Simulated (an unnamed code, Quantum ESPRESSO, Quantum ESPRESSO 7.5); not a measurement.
# Screening and band shifts of 2H-ScBr2, 1 layer

How does 2H-ScBr2, 1 layer respond to a gate-like field without added charge?

Main program and level: Quantum ESPRESSO 7.5; plane-wave DFT, PBE, GBRV ultrasoft pseudopotentials (geometry and cross-check by the unnamed code with PAW datasets; geometry under PBE).

**1. Starting point**

The cell holds 3 atoms: 2 Br and 1 Sc. Cell: a = 3.737 Å, b = 3.737 Å, c = 20.678 Å, α = 90.0°, β = 90.0°, γ = 120.0°. It derives from ScBr2. Vacuum lies along c.

This sheet is a model structure: its symmetry is held, and its stability is not tested here.

This run has no spin polarisation although its electron count is odd. A spin-polarised state was not tried and may lie lower.

**2. Relaxation with the unnamed code**

A relaxation in the unnamed code fixes the structure of this slab for the runs on it.

input.yaml

```yaml
crystal:
  lattice:
    - [3.73692, 0.0, 0.0]
    - [-1.86846, 3.2362676519, 0.0]
    - [0.0, 0.0, 20.6782430432]
  atoms:
    - { symbol: Br, position: [0.3333333333, 0.6666666667, 0.4110600684] }
    - { symbol: Sc, position: [0.0, 0.0, 0.5] }
    - { symbol: Br, position: [0.3333333333, 0.6666666667, 0.5889399316] }
kpoints:
  mp_grid: { grid: [12, 12, 1] }
hamiltonian:
  xc: pbe
scf:
  occupations: { method: fermi_dirac, width: 0.05 }
  convergence: { dr2_threshold: 1.0e-08 }
efield:
  axis: 3
  dipole_correction: true
  ramp_position: 0.97
  ramp_width: 0.04
relax:
  f_tol: 0.01
  cell: { fix: [c, alpha, beta] }
output:
  write_potential: true
  write_density: true
  volumetric_format: npy
```

Run with:

```console
dft run input.yaml --threads 4 --pin off --max-ram 8192MiB --backend cpu --events-out ev --progress --plain --runs-dir out
```

Numbers of over 12 decimals in the logs are rounded to 6 here.

Log:

```text
Warning: relax.cell: scf.convergence.dr2_threshold = 1e-8 eV is looser than the 3e-10 eV advised for a relaxation that steers and ends on the stress (1e-10 eV for each atom of the cell: 3). What an SCF threshold leaves in a stress goes as its square root, and in the free energy as the threshold itself, and one threshold admits the most on a small cell: [figures from the program's tests cut] Set scf.convergence.dr2_threshold to 3e-10 eV or tighter. The threshold is an SCF's pass mark: one that does not reach it within its budget of iterations ends unconverged, or closes short of it on a stop that the run arms, and scf.convergence.dr2_threshold's page says what that costs each kind of run
Engine: dft, aarch64-unknown-linux-gnu
Pseudopotentials: kind: paw
Pseudopotential: Br, paw, valence charge 7, recommended cutoff 420 eV (normal), Br.paw
Pseudopotential: Sc, paw, valence charge 11, recommended cutoff 420 eV (normal), Sc.paw
Functional definition: PBE
  parameter kappa = 0.804
  parameter beta = 0.066725
  exchange = pbe_x(kappa = kappa, mu = beta*pi^2/3)
  correlation = pbe_c(beta = beta)
Crystal: 3 atoms, lattice volume = 250.076 Å³
Basis set: ecut = 420 eV, 4929 PW (Γ), exchange–correlation on 50×50×288 points (8 copies of the dense FFT grid, shifted against one another)
Bands: 17, of which v1, the nominal top of the filled ones, is band 13 counted from 1 (12 counted from 0)
Symmetry: 6 space group operations
k-points: 19 of 144 (time reversal used)
Non-local potential: Br, projectors of the file, l = 0: 2, l = 1: 2, l = 2: 2
Non-local potential: Sc, projectors of the file, l = 0: 3, l = 1: 2, l = 2: 3, l = 3: 1
PAW form: soft (Blöchl's): semilocal exchange-correlation on the pseudo side does not see the compensation charge
PAW one-centre angular grid: Br, 110 points (default); XC on 64 Gauss nodes
PAW one-centre angular grid: Sc, 590 points (default); XC on 64 Gauss nodes
Initial density: superposition of atomic densities (neutral atoms: chi_scale 0, normalization atom), corrected by the library's trained network
Initial wavefunctions: pseudopotential atomic-orbital guess
Functional: x = pbe(κ = 0.804, μ = 0.219515), c = pbe(β = 0.066725)
SCF iter   1: F=—  HF=-7706.687134 eV  |F-HF|=—  |Δ(HF+E_count)|=         —  Δρ=2.72e-3  dr2=4.55e-2  ethr=1.77e-3  p=-0.000 e·Å  D=-2.60e-5 V/Å  ΔV_dip=0.00 eV  dr2_dipole=3.06e-9  V_vac-E_F(+/−)=3.78/3.78 eV  ⟨swp⟩=7.7  Hψ=2079  notcnv=0
efield: sawtooth ramp at fractional position 0.9700 (set: `efield.ramp_position`, or a place that a band, a saddle search or an elastic batch's reference lends), width 0.0400; the density the first Hamiltonian is built on has a dipole p = -0.000 e·Å; the dipole correction subtracts the counter field D = -2.60e-5 V/Å, which shifts the + side's vacuum level by +0.00 eV against the − side's; the planar-averaged density in the ramp window peaks in size at 4.5e-6 e/Å³
preconditioner: auto → LDOS  [metal: Δε(μ)=0.020 eV  Ē_g=5.841 eV  σ=0.050 eV  W_gap=0.10  n_scr=12 (ndim 8)  ℏωp=8.5 eV  f_vac=0.648  D(μ)=4.34/eV (n_scr^D=10)  β→1.0]
SCF iter   2: F=—  HF=-7706.685055 eV  |F-HF|=—  |Δ(HF+E_count)|=   2.08e-3  Δρ=1.42e-3  dr2=6.87e-3  ethr=1.82e-4  p=-0.000 e·Å  D=-8.72e-5 V/Å  ΔV_dip=0.00 eV  dr2_dipole=6.62e-8  V_vac-E_F(+/−)=4.12/4.12 eV  ⟨swp⟩=2.0  Hψ=657  notcnv=0
SCF iter   3: F=—  HF=-7706.685075 eV  |F-HF|=—  |Δ(HF+E_count)|=   2.01e-5  Δρ=7.93e-4  dr2=5.63e-3  ethr=2.75e-5  p=-0.000 e·Å  D=-8.94e-6 V/Å  ΔV_dip=0.00 eV  dr2_dipole=3.08e-11  V_vac-E_F(+/−)=4.06/4.06 eV  ⟨swp⟩=2.3  Hψ=590  notcnv=0
SCF iter   4: F=—  HF=-7706.684394 eV  |F-HF|=—  |Δ(HF+E_count)|=   6.81e-4  Δρ=2.89e-4  dr2=3.66e-4  ethr=2.25e-5  p=-0.000 e·Å  D=-3.98e-6 V/Å  ΔV_dip=0.00 eV  dr2_dipole=2.38e-10  V_vac-E_F(+/−)=4.12/4.12 eV  ⟨swp⟩=2.0  Hψ=437  notcnv=0
SCF iter   5: F=—  HF=-7706.684451 eV  |F-HF|=—  |Δ(HF+E_count)|=   5.67e-5  Δρ=7.72e-5  dr2=1.92e-5  ethr=1.46e-6  p=-0.000 e·Å  D=-1.32e-6 V/Å  ΔV_dip=0.00 eV  dr2_dipole=2.09e-10  V_vac-E_F(+/−)=4.13/4.13 eV  ⟨swp⟩=2.1  Hψ=472  notcnv=0
SCF iter   6: F=—  HF=-7706.684433 eV  |F-HF|=—  |Δ(HF+E_count)|=   1.76e-5  Δρ=1.84e-5  dr2=8.58e-7  ethr=7.66e-8  p=-0.000 e·Å  D=-1.72e-7 V/Å  ΔV_dip=0.00 eV  dr2_dipole=7.05e-13  V_vac-E_F(+/−)=4.13/4.13 eV  ⟨swp⟩=2.0  Hψ=486  notcnv=0
SCF iter   7: F=—  HF=-7706.684497 eV  |F-HF|=—  |Δ(HF+E_count)|=   6.31e-5  Δρ=5.03e-6  dr2=4.63e-8  ethr=3.43e-9  p=-0.000 e·Å  D=-7.41e-7 V/Å  ΔV_dip=0.00 eV  dr2_dipole=1.35e-11  V_vac-E_F(+/−)=4.13/4.13 eV  ⟨swp⟩=2.0  Hψ=491  notcnv=0
SCF iter   8: F=-7706.684497 eV  HF=-7706.684497 eV  |F-HF|=1.32e-8  |Δ(HF+E_count)|=   2.89e-7  Δρ=8.52e-7  dr2=1.34e-9  ethr=4.00e-11  p=-0.000 e·Å  D=-1.48e-8 V/Å  ΔV_dip=0.00 eV  dr2_dipole=6.03e-16  V_vac-E_F(+/−)=4.13/4.13 eV  ⟨swp⟩=9.9  Hψ=2204  notcnv=0
SCF 1 converged in 8 iterations: F = -7706.684497 eV  dr2 = 1.34e-9
  greatest PAW one-centre occupation: 0.998 electrons in one spin orbital (limit 2), on the Sc atom at site 1 (counted from 0), in its partial waves of l = 0
relax step   1: F+E_penalty+E_count = -7706.68449688 eV  Δ(F+E_penalty+E_count) = +0.000e0 eV  max|allowed force component| = 7.688e-1 eV/Å  Δτ_max = 0.0000 Å  P = -1.107 GPa  Ω = 250.076 Å³  fix = [c, alpha, beta]  reactions: c -1.812 GPa  (8 SCF iters, accepted)
Crystal: 3 atoms, lattice volume = 251.036 Å³
Initial density: handed on by an earlier stage of this run
Initial wavefunctions: those handed on with the density
iter 1 solved again at ethr=7.86e-4 eV; its pass at ethr=3.10e-3 eV (dr2=1.97e-1 eV) is discarded
SCF iter   1: F=—  HF=-7706.782192 eV  |F-HF|=—  |Δ(HF+E_count)|=         —  Δρ=5.37e-3  dr2=2.04e-1  ethr=7.86e-4  p=-0.000 e·Å  D=-3.99e-8 V/Å  ΔV_dip=0.00 eV  dr2_dipole=5.95e-12  V_vac-E_F(+/−)=4.25/4.25 eV  ⟨swp⟩=1.0  Hψ=2317  notcnv=0
efield: sawtooth ramp at fractional position 0.9700 (set: `efield.ramp_position`, or a place that a band, a saddle search or an elastic batch's reference lends), width 0.0400; the density the first Hamiltonian is built on has a dipole p = -0.000 e·Å; the dipole correction subtracts the counter field D = -3.99e-8 V/Å, which shifts the + side's vacuum level by +0.00 eV against the − side's; the planar-averaged density in the ramp window peaks in size at 2.5e-7 e/Å³
preconditioner: auto → LDOS  [metal: Δε(μ)=0.029 eV  Ē_g=5.970 eV  σ=0.050 eV  W_gap=0.14  n_scr=12 (ndim 8)  ℏωp=8.5 eV  f_vac=0.665  D(μ)=3.93/eV (n_scr^D=10)  β→1.0]
[...]
SCF iter   4: F=—  HF=-7706.784922 eV  |F-HF|=—  |Δ(HF+E_count)|=   1.84e-4  Δρ=2.20e-4  dr2=1.60e-4  ethr=6.54e-6  p=-0.000 e·Å  D=-3.83e-6 V/Å  ΔV_dip=0.00 eV  dr2_dipole=8.54e-12  V_vac-E_F(+/−)=3.97/3.97 eV  ⟨swp⟩=2.0  Hψ=448  notcnv=0
SCF iter   5: F=—  HF=-7706.784920 eV  |F-HF|=—  |Δ(HF+E_count)|=   1.97e-6  Δρ=6.25e-5  dr2=1.07e-5  ethr=6.39e-7  p=-0.000 e·Å  D=-2.21e-6 V/Å  ΔV_dip=0.00 eV  dr2_dipole=1.64e-11  V_vac-E_F(+/−)=3.97/3.97 eV  ⟨swp⟩=2.0  Hψ=502  notcnv=0
SCF iter   6: F=—  HF=-7706.784889 eV  |F-HF|=—  |Δ(HF+E_count)|=   3.05e-5  Δρ=2.08e-5  dr2=1.18e-6  ethr=4.29e-8  p=-0.000 e·Å  D=-1.04e-6 V/Å  ΔV_dip=0.00 eV  dr2_dipole=1.02e-11  V_vac-E_F(+/−)=3.97/3.97 eV  ⟨swp⟩=2.0  Hψ=486  notcnv=0
SCF iter   7: F=—  HF=-7706.784959 eV  |F-HF|=—  |Δ(HF+E_count)|=   6.95e-5  Δρ=6.42e-6  dr2=1.03e-7  ethr=4.71e-9  p=-0.000 e·Å  D=-3.03e-7 V/Å  ΔV_dip=0.00 eV  dr2_dipole=8.96e-13  V_vac-E_F(+/−)=3.97/3.97 eV  ⟨swp⟩=2.0  Hψ=480  notcnv=0
SCF iter   8: F=-7706.784959 eV  HF=-7706.784959 eV  |F-HF|=1.55e-8  |Δ(HF+E_count)|=   3.07e-7  Δρ=1.68e-6  dr2=5.98e-9  ethr=4.00e-11  p=-0.000 e·Å  D=-2.27e-7 V/Å  ΔV_dip=0.00 eV  dr2_dipole=7.67e-13  V_vac-E_F(+/−)=3.97/3.97 eV  ⟨swp⟩=8.0  Hψ=2452  notcnv=0
SCF 3 converged in 8 iterations: F = -7706.784959 eV  dr2 = 5.98e-9
relax step   3: F+E_penalty+E_count = -7706.78495918 eV  Δ(F+E_penalty+E_count) = -4.582e-2 eV  max|allowed force component| = 8.800e-2 eV/Å  Δτ_max = 0.0897 Å  P = -0.193 GPa  Ω = 246.866 Å³  energy of the carried Pulay correction = +9.757e-5 eV  fix = [c, alpha, beta]  reactions: c -0.199 GPa  (8 SCF iters, accepted)
[...]
relax step   4: F+E_penalty+E_count = -7706.78684016 eV  Δ(F+E_penalty+E_count) = -1.881e-3 eV  max|allowed force component| = 1.542e-2 eV/Å  Δτ_max = 0.0071 Å  P = -0.051 GPa  Ω = 245.454 Å³  energy of the carried Pulay correction = +1.410e-4 eV  fix = [c, alpha, beta]  reactions: c -0.035 GPa  (7 SCF iters, accepted)
[...]
relax step   5: F+E_penalty+E_count = -7706.78700880 eV  Δ(F+E_penalty+E_count) = -1.686e-4 eV  max|allowed force component| = 1.592e-3 eV/Å  Δτ_max = 0.0009 Å  P = +0.001 GPa  Ω = 244.724 Å³  energy of the carried Pulay correction = +1.636e-4 eV  fix = [c, alpha, beta]  reactions: c +0.003 GPa  (6 SCF iters, accepted)
Initial wavefunctions: pseudopotential atomic-orbital guess (no wavefunctions were taken with the density)
iter 1 solved again at ethr=8.88e-7 eV; its pass at ethr=3.10e-3 eV (dr2=2.22e-4 eV) is discarded
SCF iter   1: F=—  HF=-7706.786797 eV  |F-HF|=—  |Δ(HF+E_count)|=         —  Δρ=1.26e-5  dr2=5.58e-8  ethr=8.88e-7  p=-0.000 e·Å  D=-3.31e-8 V/Å  ΔV_dip=0.00 eV  dr2_dipole=2.02e-13  V_vac-E_F(+/−)=3.95/3.95 eV  ⟨swp⟩=4.3  Hψ=3211  notcnv=0
efield: sawtooth ramp at fractional position 0.9700 (set: `efield.ramp_position`, or a place that a band, a saddle search or an elastic batch's reference lends), width 0.0400; the density the first Hamiltonian is built on has a dipole p = -0.000 e·Å; the dipole correction subtracts the counter field D = -3.31e-8 V/Å, which shifts the + side's vacuum level by +0.00 eV against the − side's; the planar-averaged density in the ramp window peaks in size at 2.1e-7 e/Å³
eigensolver tolerance schedule: the retry pair's looser diagonalisation over-reported the residual by 3979.12 of it (diagonalisation noise at an unbounded share of the residual, at the tolerance the schedule requests for it); recorded, not acted on — ethr = c·dr2/N_el stays at c = 1.0e-1
preconditioner: auto → LDOS  [metal: Δε(μ)=0.014 eV  Ē_g=6.128 eV  σ=0.050 eV  W_gap=0.07  n_scr=12 (ndim 8)  ℏωp=8.6 eV  f_vac=0.655  D(μ)=3.90/eV (n_scr^D=10)  β→1.0]
SCF iter   2: F=—  HF=-7706.786831 eV  |F-HF|=—  |Δ(HF+E_count)|=   3.47e-5  Δρ=2.27e-6  dr2=1.27e-8  ethr=2.23e-10  p=-0.000 e·Å  D=-4.31e-8 V/Å  ΔV_dip=0.00 eV  dr2_dipole=2.78e-13  V_vac-E_F(+/−)=3.95/3.95 eV  ⟨swp⟩=4.2  Hψ=892  notcnv=0
SCF iter   3: F=-7706.786831 eV  HF=-7706.786831 eV  |F-HF|=6.84e-9  |Δ(HF+E_count)|=   1.30e-9  Δρ=5.27e-7  dr2=7.16e-10  ethr=4.00e-11  p=-0.000 e·Å  D=-1.73e-7 V/Å  ΔV_dip=0.00 eV  dr2_dipole=9.90e-14  V_vac-E_F(+/−)=3.95/3.95 eV  ⟨swp⟩=9.6  Hψ=2217  notcnv=0
SCF 6 converged in 3 iterations: F = -7706.786831 eV  dr2 = 7.16e-10
relax step   6: F+E_penalty+E_count = -7706.78683131 eV  Δ(F+E_penalty+E_count) = +1.775e-4 eV  max|allowed force component| = 1.616e-3 eV/Å  Δτ_max = 0.0000 Å  P = +0.001 GPa  Ω = 244.724 Å³  fix = [c, alpha, beta]  reactions: c +0.004 GPa  stress off target by 6.67e-5 GPa on what of the cell is left free  SCF on the basis re-selected at this cell (its energy is not comparable with the rows above)  (3 SCF iters)
basis re-selected at this cell: Δ(F+E_penalty+E_count) = +1.775e-4 eV, ΔP = +0.001 GPa vs the last step (what re-selecting the basis moved, of the pressure what is left beyond the Pulay correction that the steps carried, after the strain that the cell walked since its last selection, with what the two solves' SCF thresholds leave and, on support functions, any second-order correction that the steps lacked; it is no m [...]
SCF converged after 3 iterations
Free energy (F): -7706.786831 eV
Harris-Foulkes:  -7706.786831 eV  (|F-HF|=6.84e-9)
Internal energy: -7706.757064 eV  (E = F + TS)
E sigma→0 (E₀):  -7706.771948 eV
Entropy (-TS):   -0.029767 eV (-9.922 meV/atom)
Fermi energy:    -0.304018 eV
Dipole field:    D = 0.000000 V/Å  (p = 0.000000 e·Å, saw-weighted, corrected)
Work function:   Φ+ = 3.9537 eV   Φ− = 3.9537 eV
Levels:          The Fermi level and band energies are counted from a zero that moves with the ramp; work functions are not
--- Per-component energies (eV) ---
  E_band       = -406.004538
  E_kinetic    = 529.374961
  E_local      = -10945.158044  (includes V_loc(G=0)·N_el)
  E_nonlocal   = 223.623523
  E_hartree    = 5131.582843
  E_xc         = -634.099735
  E_vxc        = -337.400756  (∫ρ·V_xc dr)
  E_paw        = -5449.037475  (= ΣΔE_a)
  E_vpaw       = -139.609076  (= ΣTr[D̂ρ^β])
  E_aug_tail   = 0.000009  (compensation charges beyond the density's cutoff)
  E_efield     = 0.000000  (sawtooth field / dipole correction)
  E_vefield    = -0.000001  (∫n·V_field dr)
  E_ewald      = 3436.956853
  E_smearing   = -0.029767  (= −TS)
  E_closure    = 0.000000  (closes the sum)
  Σ components = -7706.786831   (vs F -7706.786831, Δ=0.00e0)
--- Forces (eV/Å), atoms counted from 1 ---
  atom   1  Br     0.00000000    -0.00000000    -0.00161592
  atom   2  Sc     0.00000000    -0.00000000     0.00000095
  atom   3  Br     0.00000000     0.00000000     0.00161493
  max |Σ_I F_I| component: 3.63e-8 eV/Å
--- Stress (GPa, compression-positive) ---
       -0.000067       0.000000       0.000000
        0.000000      -0.000067       0.000000
        0.000000       0.000000       0.003618
  P = ⅓ Tr σ = 0.0012 GPa (0.012 kbar)
--- Band table (eV; the first three rows and the last of 19) ---
  k-point 0: bands = [... 9 lower, -3.9901, -3.6442, -3.6442, 0.1693, 1.0739, 1.0739, 1.2949, 1.2949]
  k-point 1: bands = [... 9 lower, -4.0042, -3.8281, -3.7144, 0.1209, 1.0518, 1.0953, 1.2524, 1.3684]
  k-point 2: bands = [... 9 lower, -4.1724, -4.0446, -3.8939, -0.0501, 1.0814, 1.1704, 1.2508, 1.5505]
  k-point 18: bands = [... 9 lower, -5.5947, -5.2643, -4.1950, 0.0963, 1.2088, 1.8428, 1.9995, 2.1813]
--- Relaxed structure (5 steps of the walk, 5 accepted, 1 SCFs on fresh bases) ---
  F+E_penalty+E_count = -7706.78683131 eV   max|allowed force component| = 1.616e-3 eV/Å   (the final SCF, on the basis selected at the relaxed cell)
  cell:  # Å, volume = 244.7238 Å³
    - [3.696715, 0, 0]
    - [-1.848357, 3.201449, 0]
    - [0, 0, 20.6782430432]
  atoms:
    - { symbol: Br, position: [0.333333, 0.666667, 0.416359] }
    - { symbol: Sc, position: [0, -2.8783559898885975e-17, 0.500000] }
    - { symbol: Br, position: [0.333333, 0.666667, 0.583641] }
```

Wall time 12 s (4 threads of Arm Neoverse V1, shared host); peak memory 0.51 GiB; 45 s of CPU time.

The steps of the relaxation:

```csv
step,energy less that of the first step (eV),largest force component (eV/Å),pressure (GPa),volume (Å³)
1,0.0000,0.7688,-1.11,250.08
2,-0.0546,0.5865,0.38,251.04
3,-0.1005,0.0880,-0.19,246.87
4,-0.1023,0.0154,-0.05,245.45
5,-0.1025,0.0016,0.00,244.72
6*,-0.1023,0.0016,0.00,244.72
```

Relaxation steps marked * repeat the geometry before them on a plane-wave basis chosen anew for their cell, so energy and pressure can jump there.

Forces are held to the 6 operations that the run works with; a distortion that breaks them can't arise in this run.

```csv
cell as run,before,after,change
a (Å),3.737,3.697,-1.1 %
b (Å),3.737,3.697,-1.1 %
```

The atoms that moved most (Å, along periodic axes as changes of fractional coordinates times the final cell, across vacuum about the mean position):

```csv
atom,dx,dy,dz,length
Br1,0.000,0.000,0.110,0.110
Br3,0.000,0.000,-0.110,0.110
```

The relaxed structure:

```xyz
3
Lattice="3.6967 0.0000 0.0000 -1.8484 3.2014 0.0000 0.0000 0.0000 20.6782" Properties=species:S:1:pos:R:3
Br    0.0000    2.1343    8.6096
Sc    0.0000    0.0000   10.3391
Br    0.0000    2.1343   12.0687
```

Numbers from this step:

* free energy: -7706.7868 eV
* energy at zero smearing: -7706.7719 eV
* smearing term TS: 0.02977 eV
* Fermi energy: -0.3040 eV
* symmetry operations: 6
* work function of the upper face: 3.954 eV
* work function of the lower face: 3.954 eV
* dipole along the normal: 2.83e-7 e·Å

(Continued in part 2 of 6.)

[Logs are printed without paths, hosts, clocks, repeated set-up lines and the standing remarks that a program may print on its own settings, such as how far it seeks lower states.]

[Hosts, paths, dates, database ids (printed as entryN), source tags and the programs' standing remarks are cut or masked in the printed files.]

[Maps of the electrostatic potential energy from the unnamed code leave out the sawtooth potential of an applied field or a dipole correction, so their vacuum need not be flat; planar profiles and work functions include it.]
